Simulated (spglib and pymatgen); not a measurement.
# TbP in Fm-3m

Space group Fm-3m (No. 225); a = 5.697 Å, b = 5.697 Å, c = 5.697 Å, α = 90.00°, β = 90.00°, γ = 90.00°

| atom | site | symmetry | x | y | z |
|---|---|---|---|---|---|
| Tb | 4b | m-3m | 0.5000 | 0.5000 | 0.5000 |
| P | 4a | m-3m | 0.0000 | 0.0000 | 0.0000 |

In a 2×2×2 supercell of the conventional cell, repeated periodically, the Tb atom at (0.5000, 0.5000, 0.5000) of the first cell is removed; no atom relaxes.

Problem. Which space group has the crystal after this change?

Solution. Cubic, point group m-3m (order 48, from 48), Pearson symbol cP63. Geometry alone; nothing is said of energy. Sites in one of the equivalent settings:

Space group Pm-3m (No. 221); a = b = c = 11.393 Å, α = β = γ = 90.00°

```tsv
atom	site	symmetry	x	y	z
Tb	12i	m.m2	0.0000	0.2500	0.2500
Tb	12j	m.m2	0.2500	0.2500	0.5000
P	8g	.3m	0.2500	0.2500	0.2500
Tb	3d	4/mm.m	0.0000	0.0000	0.5000
Tb	3c	4/mm.m	0.0000	0.5000	0.5000
Tb	1b	m-3m	0.5000	0.5000	0.5000
P	6e	4m.m	0.0000	0.0000	0.2500
P	12h	mm2..	0.0000	0.2500	0.5000
P	6f	4m.m	0.2500	0.5000	0.5000
```

The structure is the DFT-relaxed one (GGA, GGA+U or r2SCAN) of Materials Project entry mp-645. Analysis: spglib and pymatgen, 0.01 Å.
